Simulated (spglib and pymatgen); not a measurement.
Space group P2₁/c (No. 14); a = 3.5834 Å, b = 13.4577 Å, c = 6.2574 Å, α = γ = 90.00°, β = 105.33°

```
atom  site  symmetry       x       y       z
----  ----  --------  ------  ------  ------
Lu      4e         1  0.6340  0.0544  0.2594
Lu      4e         1  0.0578  0.8402  0.1607
C       2a        -1  0.0000  0.0000  0.0000
C       4e         1  0.5364  0.2137  0.0759
C       4e         1  0.3775  0.3025  0.0445
C       4e         1  0.2676  0.3964  0.0495
```

**Question.** List the strongest reflections for neutron radiation (λ = 1.5401 Å).

**Answer.** Simulated powder pattern, neutron, λ = 1.5401 Å (kinematic, ideal powder, no thermal factors, coherent scattering alone; the 30 strongest lines at most, above 1 %, up to 2θ = 90°):

```json
[
 {"2θ (°)": "30.38", "I/Imax (%)": "28", "hkl": "(041)"},
 {"2θ (°)": "32.48", "I/Imax (%)": "13", "hkl": "(022)"},
 {"2θ (°)": "33.74", "I/Imax (%)": "34", "hkl": "(111)"},
 {"2θ (°)": "34.51", "I/Imax (%)": "100", "hkl": "(-1 1 2)"},
 {"2θ (°)": "35.72", "I/Imax (%)": "72", "hkl": "(121)"},
 {"2θ (°)": "36.45", "I/Imax (%)": "40", "hkl": "(-1 2 2)"},
 {"2θ (°)": "36.51", "I/Imax (%)": "19", "hkl": "(051)"},
 {"2θ (°)": "42.97", "I/Imax (%)": "16", "hkl": "(061)"},
 {"2θ (°)": "46.83", "I/Imax (%)": "28", "hkl": "(122)"},
 {"2θ (°)": "47.10", "I/Imax (%)": "14", "hkl": "(023)"},
 {"2θ (°)": "48.32", "I/Imax (%)": "17", "hkl": "(160)"},
 {"2θ (°)": "49.35", "I/Imax (%)": "19", "hkl": "(132)"},
 {"2θ (°)": "49.61", "I/Imax (%)": "28", "hkl": "(033)"},
 {"2θ (°)": "50.29", "I/Imax (%)": "27", "hkl": "(-1 3 3)"},
 {"2θ (°)": "51.40", "I/Imax (%)": "48", "hkl": "(-2 1 1)"},
 {"2θ (°)": "54.74", "I/Imax (%)": "23", "hkl": "(-1 7 1)"},
 {"2θ (°)": "61.37", "I/Imax (%)": "14", "hkl": "(-1 8 1)"},
 {"2θ (°)": "61.81", "I/Imax (%)": "35", "hkl": "(014)"},
 {"2θ (°)": "63.95", "I/Imax (%)": "14", "hkl": "(250)"},
 {"2θ (°)": "64.59", "I/Imax (%)": "17", "hkl": "(-2 5 2)"},
 {"2θ (°)": "74.73", "I/Imax (%)": "20", "hkl": "(-2 3 4)"},
 {"2θ (°)": "77.59", "I/Imax (%)": "40", "hkl": "(0 10 2)"},
 {"2θ (°)": "84.08", "I/Imax (%)": "14", "hkl": "(223)"},
 {"2θ (°)": "84.51", "I/Imax (%)": "12", "hkl": "(154)"},
 {"2θ (°)": "84.78", "I/Imax (%)": "19", "hkl": "(281)"},
 {"2θ (°)": "85.56", "I/Imax (%)": "18", "hkl": "(0 11 2)+(-3 1 3)"},
 {"2θ (°)": "85.96", "I/Imax (%)": "16", "hkl": "(233)"},
 {"2θ (°)": "86.38", "I/Imax (%)": "12", "hkl": "(-2 2 5)"},
 {"2θ (°)": "86.69", "I/Imax (%)": "15", "hkl": "(-3 2 3)"},
 {"2θ (°)": "88.57", "I/Imax (%)": "13", "hkl": "(-3 3 3)"}
]
```

The structure is the DFT-relaxed one (GGA, GGA+U or r2SCAN) of Materials Project entry mp-15178. Worked out with spglib and pymatgen to 0.01 Å.
